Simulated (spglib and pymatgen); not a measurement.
## Ba(ZnSi)$_{2}$ structure problem

A powder of Ba(ZnSi)$_{2}$ is tetragonal.

Simulated powder pattern, Cu Kα, λ = 1.54184 Å (kinematic, ideal powder, no thermal factors, no anomalous dispersion; the 18 strongest lines at most, above 1 %, up to 2θ = 90°):

```
2θ (°)  I/Imax (%)
------  ----------
21.58           29
33.15           37
33.22          100
35.43           13
40.02           42
45.92          8.5
49.30           13
52.91           19
54.51           15
57.89           14
62.21           14
65.30           11
68.35          4.4
68.40           23
69.73          6.7
82.26          5.4
86.38          4.4
88.56          8.3
```

Assign Miller indices and find the cell.

Centring I, a = 4.506 Å, b = 4.506 Å, c = 10.134 Å, α = 90.00°, β = 90.00°, γ = 90.00°. Lines: 21.58° (101), 33.15° (103), 33.22° (112), 35.43° (004), 40.02° (200), 45.92° (211), 49.30° (105), 52.91° (213), 54.51° (204), 57.89° (220), 62.21° (116), 65.30° (215), 68.35° (303), 68.40° (312), 69.73° (224), 82.26° (323), 86.38° (400), 88.56° (208). The structure behind the pattern has space group I4/mmm (No. 139); the lines alone need not fix it.

Coordinates from mp-1070267 of the Materials Project (computed, not measured). Worked out with spglib and pymatgen to 0.01 Å.
